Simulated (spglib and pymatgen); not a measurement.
This cell was written in a non-standard basis with a shifted origin.

```cif
data_Hf8Zn16
_chemical_formula_sum 'Hf8 Zn16'
_space_group_name_H-M_alt 'P 1'
_space_group_IT_number 1
_cell_length_a 17.53720
_cell_length_b 17.53720
_cell_length_c 8.93846
_cell_angle_alpha 75.236
_cell_angle_beta 90.000
_cell_angle_gamma 163.078
loop_
_space_group_symop_operation_xyz
  'x, y, z'
loop_
_atom_site_label
_atom_site_type_symbol
_atom_site_fract_x
_atom_site_fract_y
_atom_site_fract_z
_atom_site_occupancy
Hf1 Hf 0.36155 0.39843 0.15775 1
Hf2 Hf 0.29738 0.27009 0.55526 1
Hf3 Hf 0.61332 0.90197 0.23932 1
Hf4 Hf 0.54915 0.77363 0.97015 1
Hf5 Hf 0.86155 0.39843 0.32442 1
Hf6 Hf 0.11332 0.90197 0.73932 1
Hf7 Hf 0.04915 0.77363 0.13682 1
Hf8 Hf 0.79738 0.27009 0.05526 1
Zn1 Zn 0.20535 0.58603 0.64729 1
Zn2 Zn 0.20535 0.08603 0.14729 1
Zn3 Zn 0.83227 0.33987 0.68703 1
Zn4 Zn 0.70535 0.08603 0.64729 1
Zn5 Zn 0.70535 0.58603 0.14729 1
Zn6 Zn 0.45535 0.58603 0.55889 1
Zn7 Zn 0.47055 0.10123 0.22049 1
Zn8 Zn 0.94015 0.07083 0.07409 1
Zn9 Zn 0.44015 0.07083 0.73569 1
Zn10 Zn 0.20535 0.58603 0.14729 1
Zn11 Zn 0.57843 0.83219 0.60754 1
Zn12 Zn 0.95535 0.58603 0.73569 1
Zn13 Zn 0.70535 0.58603 0.64729 1
Zn14 Zn 0.33227 0.33987 0.85370 1
Zn15 Zn 0.97055 0.10123 0.55889 1
Zn16 Zn 0.07843 0.83219 0.44087 1
```

Problem. Determine the space group and list the independent atoms.

Solution. Hexagonal, point group 6/mmm, Pearson symbol hP24; the primitive cell holds 24 atoms. Sites, in one of the equivalent choices of origin:

Space group P6₃/mmc (No. 194); a = 5.1606 Å, b = 5.1606 Å, c = 16.7607 Å, α = 90.00°, β = 90.00°, γ = 120.00°

```
atom  site  symmetry       x       y       z
----  ----  --------  ------  ------  ------
Hf      4e       3m.  0.0000  0.0000  0.0920
Hf      4f       3m.  0.6667  0.3333  0.1562
Zn      4f       3m.  0.3333  0.6667  0.1269
Zn      6g     .2/m.  0.5000  0.5000  0.5000
Zn      6h       mm2  0.1616  0.3232  0.2500
```

The structure is the DFT-relaxed one (GGA, GGA+U or r2SCAN) of Materials Project entry mp-1192084. Analysis: spglib and pymatgen, 0.01 Å.
